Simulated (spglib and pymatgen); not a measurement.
```yaml
crystal:
  lattice:
    - [6.36942, 0.00000, 0.00000]
    - [0.00000, 6.36942, 0.00000]
    - [0.00000, 0.00000, 9.63802]
  atoms:
    - { symbol: Eu, position: [0.00000, 0.00000, 0.50000] }
    - { symbol: Eu, position: [0.50000, 0.50000, 0.00000] }
    - { symbol: Tl, position: [0.00000, 0.00000, 0.00000] }
    - { symbol: Tl, position: [0.50000, 0.50000, 0.50000] }
    - { symbol: Mo, position: [0.00000, 0.50000, 0.75000] }
    - { symbol: Mo, position: [0.50000, 0.00000, 0.75000] }
    - { symbol: Mo, position: [0.00000, 0.50000, 0.25000] }
    - { symbol: Mo, position: [0.50000, 0.00000, 0.25000] }
    - { symbol: O, position: [0.89085, 0.30114, 0.63858] }
    - { symbol: O, position: [0.69886, 0.89085, 0.63858] }
    - { symbol: O, position: [0.10915, 0.69886, 0.63858] }
    - { symbol: O, position: [0.30114, 0.10915, 0.63858] }
    - { symbol: O, position: [0.89085, 0.69886, 0.36142] }
    - { symbol: O, position: [0.69886, 0.10915, 0.36142] }
    - { symbol: O, position: [0.10915, 0.30114, 0.36142] }
    - { symbol: O, position: [0.30114, 0.89085, 0.36142] }
    - { symbol: O, position: [0.60915, 0.19886, 0.86142] }
    - { symbol: O, position: [0.80114, 0.60915, 0.86142] }
    - { symbol: O, position: [0.39085, 0.80114, 0.86142] }
    - { symbol: O, position: [0.19886, 0.39085, 0.86142] }
    - { symbol: O, position: [0.60915, 0.80114, 0.13858] }
    - { symbol: O, position: [0.80114, 0.39085, 0.13858] }
    - { symbol: O, position: [0.39085, 0.19886, 0.13858] }
    - { symbol: O, position: [0.19886, 0.60915, 0.13858] }
```

Task: Give it as an XYZ file.

Result: 
```xyz
24
Lattice="6.3694 0.0000 0.0000 0.0000 6.3694 0.0000 0.0000 0.0000 9.6380" Properties=species:S:1:pos:R:3 pbc="T T T"
Eu     0.0000     0.0000     4.8190
Eu     3.1847     3.1847     0.0000
Tl     0.0000     0.0000     0.0000
Tl     3.1847     3.1847     4.8190
Mo     0.0000     3.1847     7.2285
Mo     3.1847     0.0000     7.2285
Mo     0.0000     3.1847     2.4095
Mo     3.1847     0.0000     2.4095
O      5.6742     1.9181     6.1546
O      4.4513     5.6742     6.1546
O      0.6952     4.4513     6.1546
O      1.9181     0.6952     6.1546
O      5.6742     4.4513     3.4834
O      4.4513     0.6952     3.4834
O      0.6952     1.9181     3.4834
O      1.9181     5.6742     3.4834
O      3.8799     1.2666     8.3024
O      5.1028     3.8799     8.3024
O      2.4895     5.1028     8.3024
O      1.2666     2.4895     8.3024
O      3.8799     5.1028     1.3356
O      5.1028     2.4895     1.3356
O      2.4895     1.2666     1.3356
O      1.2666     3.8799     1.3356
```

Structure: Materials Project mp-510531, relaxed with DFT. By spglib and pymatgen, symprec 0.01 Å.
